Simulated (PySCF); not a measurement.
Gas-phase reaction: 4 Al(CH₃)₃ + C₄H₈ (trans-2-butene) → 4 AlH + 4 C₄H₁₀ (isobutane)

Computed with PySCF and rigid-rotor harmonic-oscillator thermochemistry at 1 bar. † marks an energy on the PBE0/def2-TZVP geometry and frequencies; other levels use their own. 6-31G* has spherical d functions here. All species are closed-shell singlets. B3LYP is the form with VWN-RPA correlation.

r2SCAN/def2-TZVP† gives ΔH°(298 K) = 827 kJ.

### Question
What do B3LYP/6-31G*, ωB97M-V/def2-TZVP†, HF/def2-TZVP† give?

### Answer
B3LYP/6-31G*: 590 kJ; ωB97M-V/def2-TZVP†: 711 kJ; HF/def2-TZVP†: 602 kJ. For scale, ΔH°(298 K) is 827 kJ at this level, 711 kJ at ωB97M-V/def2-TZVP†, and runs from 511 to 827 kJ over the 17 levels computed.
